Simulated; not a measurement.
# The 1T-SnTe2 bilayer (AA) under a gate, part 3 of 4

Wanted: Fermi level and gate voltage of the 1T-SnTe2 bilayer (AA) as it is charged.

Plane-wave DFT, PBE-D3(BJ), built-in PAW.

So far. Step 6 (Gated layer, added electrons 6×10¹³ per cm², start …): Against the uncharged case this takes +4.03 V.

### 7. Gated layer, added electrons 10×10¹³ per cm², start atoms

The input, input.yaml:

```yaml
crystal:
  lattice:
    - [4.1699288943, 0.0, 0.0]
    - [-2.0849644472, 3.6112643545, 0.0]
    - [0.0, 0.0, 48.6859353519]
  atoms:
    - { symbol: Te, position: [0.6666666667, 0.3333333333, 0.4036073223] }
    - { symbol: Sn, position: [0.0, 0.0, 0.4391702402] }
    - { symbol: Te, position: [0.3333333333, 0.6666666667, 0.476729792] }
    - { symbol: Te, position: [0.6666666667, 0.3333333333, 0.523270208] }
    - { symbol: Sn, position: [0.0, 0.0, 0.5608297598] }
    - { symbol: Te, position: [0.3333333333, 0.6666666667, 0.5963926777] }
  periodic: [true, true, false]
  symmetry: { detect: true }
total_charge: -0.150587
kpoints:
  mp_grid: { grid: [42, 42, 1] }
hamiltonian:
  xc: pbe
  dispersion: d3bj
scf:
  occupations: { method: fermi_dirac, width: 0.02585 }
  convergence: { dr2_threshold: 1.0e-10 }
output:
  forces: true
  eigenvalues: true
  write_potential: true
  write_density: true
  volumetric_format: npy
external_charges:
  - { charge: 0, barrier: 10, axis: 3, height: 32.536, sigma: 0.25 }
  - { charge: 0.150587, axis: 3, height: 34.036, sigma: 0.5 }
```

Launch:

```console
$ dft run input.yaml --threads 4 --pin off --max-ram 16384MiB --backend cpu --events-out ev --progress --plain --runs-dir out
```

Numbers of over 12 decimals in the logs are rounded to 6 here.

What it wrote:

```text
[...]
Crystal: 6 atoms, lattice volume = 733.148 Å³
Basis set: ecut = 420 eV, 14149 PW (Γ), exchange–correlation on 60×60×720 points (8 copies of the dense FFT grid, shifted against one another)
Bands: 56, of which v1, the nominal top of the filled ones, is band 46 counted from 1 (45 counted from 0)
Symmetry: 6 space group operations
k-points: 169 of 1764 (time reversal used)
[...]
--- Band table (eV; the first three rows and the last of 169) ---
  k-point 0: bands = [... 42 lower, -2.2466, -2.2466, -1.8521, -1.8521, -1.3908, -0.4571, 0.5498, 0.9799, ... 6 higher]
  k-point 1: bands = [... 42 lower, -2.3013, -2.2484, -1.9013, -1.8425, -1.3033, -0.4322, 0.5953, 0.8737, ... 6 higher]
  k-point 2: bands = [... 42 lower, -2.3665, -2.2535, -2.0300, -1.8174, -1.1065, -0.3925, 0.6673, 0.8323, ... 6 higher]
  k-point 168: bands = [... 42 lower, -3.7797, -3.7159, -2.1394, -2.0759, -2.0267, -0.5464, 1.6021, 1.7019, ... 6 higher]
[key lines of the parts left out:]
SCF converged after 11 iterations
Free energy (F): -39971.145168 eV
Fermi energy:    -1.604211 eV
```

The job ended after 5.5 min (4 threads of Arm Neoverse V1, shared host; peak memory 4.3 GiB).

Running mean over a fixed 2.6 Å (it still follows the layers) of the planar mean; beyond a gate it holds the 10 eV model barrier. Table of electron's electrostatic potential energy less the Fermi level by z:

```
z (Å)  electron's electrostatic potential energy less the Fermi level (eV)
    4                                                                 4.93
    5                                                                 4.93
    6                                                                 4.93
    7                                                                 4.93
    8                                                                 4.93
    9                                                                 4.93
   10                                                                 4.93
   11                                                                 4.93
   12                                                                 4.93
   13                                                                 4.93
   14                                                                 4.93
   15                                                                 4.93
   16                                                                 4.92
   17                                                                 4.78
   18                                                                 3.25
   19                                                                 1.27
   20                                                                -1.23
   21                                                                -2.02
   22                                                                -1.67
   23                                                                -1.23
   24                                                               -0.377
   25                                                               -0.657
   26                                                                -1.35
   27                                                                -2.26
   28                                                                -1.63
   29                                                               -0.892
   30                                                                 1.58
   31                                                                 2.53
   32                                                                 4.76
   33                                                                 7.04
   34                                                                 8.84
   35                                                                 8.39
   36                                                                 8.28
   37                                                                 8.28
   38                                                                 8.28
   39                                                                 8.28
   40                                                                 8.28
   41                                                                 8.28
   42                                                                 8.28
   43                                                                 8.28
   44                                                                 8.28
```

Against the uncharged case this takes +6.59 V.

### 8. Gated layer, added electrons -1×10¹³ per cm², start atoms

Changes to input.yaml since step 7:

```diff
@@ -14,3 +14,3 @@
   symmetry: { detect: true }
-total_charge: -0.150587
+total_charge: 0.015059
 kpoints:
@@ -31,2 +31,2 @@
   - { charge: 0, barrier: 10, axis: 3, height: 32.536, sigma: 0.25 }
-  - { charge: 0.150587, axis: 3, height: 34.036, sigma: 0.5 }
+  - { charge: -0.015059, axis: 3, height: 34.036, sigma: 0.5 }
```

What it wrote:

```text
[...]
Crystal: 6 atoms, lattice volume = 733.148 Å³
Basis set: ecut = 420 eV, 14149 PW (Γ), exchange–correlation on 60×60×720 points (8 copies of the dense FFT grid, shifted against one another)
Bands: 56, of which v1, the nominal top of the filled ones, is band 46 counted from 1 (45 counted from 0)
Symmetry: 6 space group operations
k-points: 169 of 1764 (time reversal used)
[...]
--- Band table (eV; the first three rows and the last of 169) ---
  k-point 0: bands = [... 42 lower, -5.8356, -5.8356, -5.4688, -5.4688, -4.9051, -4.0201, -3.0378, -2.6201, ... 6 higher]
  k-point 1: bands = [... 42 lower, -5.8876, -5.8368, -5.5143, -5.4590, -4.8246, -3.9985, -2.9917, -2.7245, ... 6 higher]
  k-point 2: bands = [... 42 lower, -5.9056, -5.8408, -5.6383, -5.4333, -4.6370, -3.9688, -2.9118, -2.7630, ... 6 higher]
  k-point 168: bands = [... 42 lower, -7.3040, -7.2980, -5.7138, -5.6252, -5.6197, -4.1058, -1.8538, -1.8453, ... 6 higher]
[key lines of the parts left out:]
SCF converged after 11 iterations
Free energy (F): -39970.798616 eV
Fermi energy:    -5.242794 eV
```

Elapsed: 5.6 min, on 4 threads; peak memory 4.4 GiB; 22 min of CPU time.

Against the uncharged case this takes -0.69 V.

### 9. Gated layer, added electrons -3×10¹³ per cm², start atoms

Changes to input.yaml since step 8:

```diff
@@ -14,3 +14,3 @@
   symmetry: { detect: true }
-total_charge: 0.015059
+total_charge: 0.045176
 kpoints:
@@ -31,2 +31,2 @@
   - { charge: 0, barrier: 10, axis: 3, height: 32.536, sigma: 0.25 }
-  - { charge: -0.015059, axis: 3, height: 34.036, sigma: 0.5 }
+  - { charge: -0.045176, axis: 3, height: 34.036, sigma: 0.5 }
```

What it wrote:

```text
[...]
Crystal: 6 atoms, lattice volume = 733.148 Å³
Basis set: ecut = 420 eV, 14149 PW (Γ), exchange–correlation on 60×60×720 points (8 copies of the dense FFT grid, shifted against one another)
Bands: 56, of which v1, the nominal top of the filled ones, is band 46 counted from 1 (45 counted from 0)
Symmetry: 6 space group operations
k-points: 169 of 1764 (time reversal used)
[...]
--- Band table (eV; the first three rows and the last of 169) ---
  k-point 0: bands = [... 42 lower, -6.5163, -6.5163, -6.1562, -6.1562, -5.5771, -4.6995, -3.7216, -3.3061, ... 6 higher]
  k-point 1: bands = [... 42 lower, -6.5683, -6.5176, -6.2010, -6.1464, -5.4980, -4.6783, -3.6757, -3.4102, ... 6 higher]
  k-point 2: bands = [... 42 lower, -6.5796, -6.5220, -6.3241, -6.1207, -5.3125, -4.6498, -3.5963, -3.4473, ... 6 higher]
  k-point 168: bands = [... 42 lower, -7.9867, -7.9682, -6.3949, -6.3103, -6.2936, -4.7838, -2.5348, -2.5090, ... 6 higher]
[key lines of the parts left out:]
SCF converged after 11 iterations
Free energy (F): -39970.613418 eV
Fermi energy:    -5.935342 eV
```

Elapsed: 5.6 min, on 4 threads; peak memory 4.4 GiB; 22 min of CPU time.

Against the uncharged case this takes -2.07 V.

### 10. Gated layer, added electrons -6×10¹³ per cm²

input.yaml, the sections that differ from step 9:

```yaml
total_charge: 0.090352
kpoints:
  mp_grid: { grid: [42, 42, 1] }
  band_path:
    path: [[0, 0, 0], [0.5, 0, 0], [0.33333333, 0.33333333, 0], [0, 0, 0]]
    npoints: 16
output:
  forces: true
  eigenvalues: true
  dos: { projected: true, e_range: [-3, 3], de: 0.01 }
  write_potential: true
  write_density: true
  volumetric_format: npy
  elf: true
external_charges:
  - { charge: 0, barrier: 10, axis: 3, height: 32.536, sigma: 0.25 }
  - { charge: -0.090352, axis: 3, height: 34.036, sigma: 0.5 }
# crystal, hamiltonian, scf: as in step 9
```

What it wrote:

```text
[...]
Crystal: 6 atoms, lattice volume = 733.148 Å³
Basis set: ecut = 420 eV, 14149 PW (Γ), exchange–correlation on 60×60×720 points (8 copies of the dense FFT grid, shifted against one another)
Bands: 56, of which v1, the nominal top of the filled ones, is band 46 counted from 1 (45 counted from 0)
Symmetry: 6 space group operations
k-points: 169 of 1764 (time reversal used)
[...]
--- Band table (eV; the first three rows and the last of 169) ---
  k-point 0: bands = [... 42 lower, -7.5495, -7.5495, -7.1997, -7.1997, -6.5991, -5.7316, -4.7605, -4.3485, ... 6 higher]
  k-point 1: bands = [... 42 lower, -7.6014, -7.5512, -7.2435, -7.1899, -6.5220, -5.7110, -4.7152, -4.4520, ... 6 higher]
  k-point 2: bands = [... 42 lower, -7.6034, -7.5563, -7.3651, -7.1642, -6.3400, -5.6842, -4.6373, -4.4864, ... 6 higher]
  k-point 168: bands = [... 42 lower, -9.0239, -8.9869, -7.4301, -7.3511, -7.3169, -5.8140, -3.5708, -3.5205, ... 6 higher]
[key lines of the parts left out:]
SCF converged after 11 iterations
Free energy (F): -39970.262559 eV
Fermi energy:    -6.987516 eV
```

The job ended after 6.3 min (4 threads; peak memory 4.4 GiB; 25 min of CPU time).

Against the uncharged case this takes -4.18 V.

### 11. Gated layer, added electrons -10×10¹³ per cm²

Changes to input.yaml since step 10:

```diff
@@ -14,3 +14,3 @@
   symmetry: { detect: true }
-total_charge: 0.090352
+total_charge: 0.150587
 kpoints:
@@ -36,2 +36,2 @@
   - { charge: 0, barrier: 10, axis: 3, height: 32.536, sigma: 0.25 }
-  - { charge: -0.090352, axis: 3, height: 34.036, sigma: 0.5 }
+  - { charge: -0.150587, axis: 3, height: 34.036, sigma: 0.5 }
```

What it wrote:

```text
[...]
Crystal: 6 atoms, lattice volume = 733.148 Å³
Basis set: ecut = 420 eV, 14149 PW (Γ), exchange–correlation on 60×60×720 points (8 copies of the dense FFT grid, shifted against one another)
Bands: 56, of which v1, the nominal top of the filled ones, is band 46 counted from 1 (45 counted from 0)
Symmetry: 6 space group operations
k-points: 169 of 1764 (time reversal used)
[...]
--- Band table (eV; the first three rows and the last of 169) ---
  k-point 0: bands = [... 42 lower, -8.9478, -8.9478, -8.6107, -8.6107, -7.9844, -7.1290, -6.1675, -5.7605, ... 6 higher]
  k-point 1: bands = [... 42 lower, -8.9992, -8.9500, -8.6533, -8.6009, -7.9102, -7.1091, -6.1232, -5.8628, ... 6 higher]
  k-point 2: bands = [... 42 lower, -8.9892, -8.9564, -8.7728, -8.5755, -7.7331, -7.0842, -6.0485, -5.8924, ... 6 higher]
  k-point 168: bands = [... 42 lower, -10.4278, -10.3673, -8.8323, -8.7601, -8.7014, -7.2092, -4.9756, -4.8947, ... 6 higher]
[key lines of the parts left out:]
SCF converged after 11 iterations
Free energy (F): -39969.656303 eV
Fermi energy:    -8.412161 eV
```

Elapsed: 6.5 min, on 4 threads; peak memory 4.4 GiB; 26 min of CPU time.

Against the uncharged case this takes -7.03 V.

### 12. The series together

This step: plane-wave DFT, PBE-D3(BJ), built-in PAW; charging by gates.

The potential behind each gate is read from every run and counted from the uncharged case.

Voltage on the gate against the layer's Fermi level, from the uncharged case. Gate voltage against added electrons:

```
added electrons (10¹³ per cm²)  gate voltage (V)
                        -10.00             -7.03
                         -6.00             -4.18
                         -3.00             -2.07
                         -1.00            -0.687
                          0.00                 0
                          1.00             0.683
                          3.00              2.04
                          6.00              4.03
                         10.00              6.59
```

Charge step over voltage step between neighbouring densities. Table of total capacitance by added electrons:

```
added electrons (10¹³ per cm²)  total capacitance (µF/cm²)
                         -8.00                        2.25
                         -4.50                        2.28
                         -2.00                        2.31
                         -0.50                        2.33
                          0.50                        2.35
                          2.00                        2.37
                          4.50                        2.41
                          8.00                        2.50
```

Work function of the face away from the gate. The work function of the far face stays at 4.93 eV for added electrons from -10 to 10 × 1e13 /cm².

By hand: 10¹³ electrons per cm² are 0.001 e/Å², which by Gauss's law end a field of 0.181 V/Å. At 10×10¹³ holes per cm² the field towards a gate is 1.810 V/Å, which over the 5 Å from the outer atoms would drop 9.05 V; the run needs 7.03 V.

(Part 3 of 4 ends here.)

[Logs are printed without paths, hosts, clocks, repeated set-up lines and the standing remarks that a program may print on its own settings, such as how far it seeks lower states.]

[Hosts, paths, dates, database ids (printed as entryN), source tags and the programs' standing remarks are cut or masked in the printed files.]

[Maps of the electrostatic potential energy from the program leave out the sawtooth potential of an applied field or a dipole correction, so their vacuum need not be flat; planar profiles and work functions include it.]
